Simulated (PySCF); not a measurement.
Gas-phase reaction: GeO2 ⇌ GeO + O

Computed with PySCF and rigid-rotor harmonic-oscillator thermochemistry at 1 bar. † marks an energy on the PBE0/def2-TZVP geometry and frequencies; other levels use their own. Open shells (unrestricted): O (multiplicity 3); the rest are closed-shell singlets. Spin-orbit splitting is ignored; it lowers the true energy and changes the entropy of O. Ge: all electrons, no relativistic terms. GeO2: computed as isolated molecules; such fragments, hydroxides, amides, oligomers or adducts are transient or little studied in the gas.

```csv
level,"ΔH°(298 K), kJ"
HF/def2-TZVP†,(withheld)
M06-2X/def2-TZVP†,306
PBE/def2-SVP,(withheld)
PBE0/def2-TZVP,295
r2SCAN/def2-TZVP†,319
LDA/def2-TZVP†,(withheld)
```

**Question.** Fill in the missing entries.

**Answer.** 
- HF/def2-TZVP†, ΔH°(298 K), kJ: 40
- PBE/def2-SVP, ΔH°(298 K), kJ: 335
- LDA/def2-TZVP†, ΔH°(298 K), kJ: 439
